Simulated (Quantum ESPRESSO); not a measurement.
**Input and output of a self-consistent single point for a (110) slab of V (cut from a parent of space group no. 229; 3 atoms in the cell) (Quantum ESPRESSO)**

Computed with PBE, GBRV 1.5 ultrasoft (PBE) pseudopotentials (plane waves; Quantum ESPRESSO).

The input file:

```fortran
&CONTROL
  calculation = 'scf'
  prefix = 'scf'
  outdir = './tmp'
  pseudo_dir = './'
  tprnfor = .true.
  tstress = .true.
/
&SYSTEM
  ibrav = 9
  A = 3.01485054
  B = 4.26364199
  C = 18.26360100
  nat = 3
  ntyp = 1
  ecutwfc = 50
  ecutrho = 400
  occupations = 'smearing'
  smearing = 'gaussian'
  degauss = 0.0073499
/
&ELECTRONS
  conv_thr = 1e-10
  mixing_beta = 0.3
/
ATOMIC_SPECIES
V     50.9415  v_pbe_v1.4.uspp.F.UPF
ATOMIC_POSITIONS {alat}
V     0.00000000    1.06066004    2.32183978
V     0.00000000    0.35355335    3.02893970
V     0.00000000    1.06066004    3.73603962
K_POINTS {automatic}
10 10 1  0 0 0
```

Log, with long lists cut:

```
     G-vector sticks info
     --------------------
     sticks:   dense  smooth     PW     G-vecs:    dense   smooth      PW
     Sum         731     367    121               107041    37793    7033

     bravais-lattice index     =            9
     lattice parameter (alat)  =       5.6972  a.u.
     unit-cell volume          =     792.1356 (a.u.)^3
     number of atoms/cell      =            3
     number of atomic types    =            1
     number of electrons       =        39.00
     number of Kohn-Sham states=           24
     kinetic-energy cutoff     =      50.0000  Ry
     charge density cutoff     =     400.0000  Ry
     scf convergence threshold =      1.0E-10
     mixing beta               =       0.3000
     number of iterations used =            8  plain     mixing
     Exchange-correlation=  SLA  PW   PBX  PBC
                           (   1   4   3   4   0   0   0)

     crystal axes: (cart. coord. in units of alat)
               a(1) = (   0.500000   0.707107   0.000000 )
               a(2) = (  -0.500000   0.707107   0.000000 )
               a(3) = (   0.000000   0.000000   6.057879 )

     reciprocal axes: (cart. coord. in units 2 pi/alat)
               b(1) = (  1.000000  0.707107 -0.000000 )
               b(2) = ( -1.000000  0.707107  0.000000 )
               b(3) = (  0.000000 -0.000000  0.165074 )

     ./v_pbe_v1.4.uspp.F.UPF
     Pseudo is Ultrasoft + core correction, Zval = 13.0
     Using radial grid of  853 points,  6 beta functions with:
     Q(r) pseudized with  8 coefficients,  rinner =    1.100   1.100   1.100
                                                       1.100   1.100

     atomic species   valence    mass     pseudopotential
     V                13.00    50.94150     V ( 1.00)

      8 Sym. Ops., with inversion, found ( 4 have fractional translation)

   Cartesian axes

     site n.     atom                  positions (alat units)
         1        V      tau(   1) = (   0.0000000   1.0606600   2.3218398  )
         2        V      tau(   2) = (   0.0000000   0.3535533   3.0289397  )
         3        V      tau(   3) = (   0.0000000   1.0606600   3.7360396  )

     number of k points=    31  Gaussian smearing, width (Ry)=  0.0073
                       cart. coord. in units 2pi/alat
        k(    1) = (   0.0000000   0.0000000   0.0000000), wk =   0.0200000
        k(    2) = (  -0.1000000   0.0707107   0.0000000), wk =   0.0800000
        k(    3) = (  -0.2000000   0.1414214   0.0000000), wk =   0.0800000
   [... 28 lines left out ...]

     Dense  grid:   107041 G-vectors     FFT dimensions: (  32,  32, 225)

     Smooth grid:    37793 G-vectors     FFT dimensions: (  24,  24, 160)

     Initial potential from superposition of free atoms

     starting charge      38.9963, renormalised to      39.0000

     negative rho (up, down):  2.380E-03 0.000E+00

     Self-consistent Calculation

     iteration #  1     ecut=    50.00 Ry     beta= 0.30
     Davidson diagonalization with overlap
     ethr =  1.00E-02,  avg # of iterations =  2.5

     negative rho (up, down):  2.623E-03 0.000E+00

     total energy              =    -434.08690538 Ry
     estimated scf accuracy    <       2.52888229 Ry

     iteration #  2     ecut=    50.00 Ry     beta= 0.30
     Davidson diagonalization with overlap
     ethr =  6.48E-03,  avg # of iterations =  4.8

     negative rho (up, down):  2.589E-03 0.000E+00

     total energy              =    -434.13378448 Ry
     estimated scf accuracy    <      24.46524523 Ry

     iteration #  3     ecut=    50.00 Ry     beta= 0.30
     Davidson diagonalization with overlap
     ethr =  6.48E-03,  avg # of iterations =  4.5

     negative rho (up, down):  2.470E-03 0.000E+00

     total energy              =    -435.19309670 Ry
     estimated scf accuracy    <       1.77565098 Ry

   [... 20 blocks of this kind left out ...]

     iteration # 24     ecut=    50.00 Ry     beta= 0.30
     Davidson diagonalization with overlap
     ethr =  1.33E-12,  avg # of iterations =  1.3

     negative rho (up, down):  3.180E-03 0.000E+00

     total energy              =    -435.07538743 Ry
     estimated scf accuracy    <          2.1E-10 Ry

     iteration # 25     ecut=    50.00 Ry     beta= 0.30
     Davidson diagonalization with overlap
     ethr =  5.42E-13,  avg # of iterations =  2.1

     negative rho (up, down):  3.180E-03 0.000E+00

     End of self-consistent calculation

          k = 0.0000 0.0000 0.0000 (  4755 PWs)   bands (ev):

   -61.0995 -61.0576 -60.9576 -35.2280 -34.9839 -34.6471 -34.6234 -34.5868
   -34.4409 -34.4351 -34.4299 -34.4290  -3.1424  -1.6044  -0.4972   1.7886
     2.2701   2.4359   2.5933   2.8428   3.0018   3.5447   3.7376   4.7107

          k =-0.1000 0.0707 0.0000 (  4771 PWs)   bands (ev):

   -61.0880 -61.0489 -60.9518 -35.2097 -34.9870 -34.6772 -34.6719 -34.5710
   -34.4939 -34.4628 -34.4582 -34.4384  -2.8556  -1.3300  -0.2389   1.8143
     2.2902   2.4002   2.5406   2.8124   3.0497   3.3074   3.6443   4.6468

   [... 29 blocks of this kind left out ...]

     the Fermi energy is     2.8079 ev

!    total energy              =    -435.07538743 Ry
     estimated scf accuracy    <          1.5E-12 Ry
     smearing contrib. (-TS)   =      -0.00168897 Ry
     internal energy E=F+TS    =    -435.07369845 Ry

     The total energy is F=E-TS. E is the sum of the following terms:
     one-electron contribution =   -2247.84980266 Ry
     hartree contribution      =    1122.40463996 Ry
     xc contribution           =     -58.67901853 Ry
     ewald contribution        =     749.05048278 Ry

     convergence has been achieved in  25 iterations

     negative rho (up, down):  3.180E-03 0.000E+00

     Forces acting on atoms (cartesian axes, Ry/au):

     atom    1 type  1   force =     0.00000000    0.00000000    0.02093250
     atom    2 type  1   force =     0.00000000    0.00000000    0.00000000
     atom    3 type  1   force =     0.00000000    0.00000000   -0.02093250

     Total force =     0.029603     Total SCF correction =     0.000003

     negative rho (up, down):  3.180E-03 0.000E+00
          total   stress  (Ry/bohr**3)                   (kbar)     P=      -46.18
  -0.00030274  -0.00000000   0.00000000          -44.53       -0.00        0.00
  -0.00000000  -0.00042530   0.00000000           -0.00      -62.56        0.00
   0.00000000   0.00000000  -0.00021370            0.00        0.00      -31.44

   JOB DONE.
```

The run converged in 25 iterations.

The starting cell has typed, rounded lattice constants, without a prior relaxation at this level. The slab is cut from that crystal, and its faces are unrelaxed. Its lattice was rescaled by up to half a per cent. Spin polarisation is off.

Cost on one core of a shared machine: roughly 3 min.
